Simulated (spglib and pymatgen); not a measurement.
Ti4O5 structure problem

Ti$_{4}$O$_{5}$: tetragonal, a = 6.6123 Å, b = 6.6123 Å, c = 4.1506 Å, α = 90.00°, β = 90.00°, γ = 90.00°.

**Question.** Give the spacings of the planes (-2 1 3) and (1 2 -2) and the angle between them.

**Answer.** d(-2 1 3) = 1.253 Å, d(1 2 -2) = 1.699 Å, angle between normals 137.9°; both lie in the zone [-8 -1 -5].

**Question.** Compute d for (3 3 -1) and (101) and their interplanar angle.

**Answer.** d(3 3 -1) = 1.459 Å, d(101) = 3.515 Å, angle between normals 86.9°; both lie in the zone [3 -4 -3].

**Question.** Give the spacings of the planes (-2 3 0) and (3 -2 0) and the angle between them.

**Answer.** d(-2 3 0) = 1.834 Å, d(3 -2 0) = 1.834 Å, angle between normals 157.4°; both lie in the zone [0 0 -1].

Coordinates from mp-10734 of the Materials Project (computed, not measured). (spglib and pymatgen; tolerance 0.01 Å.)
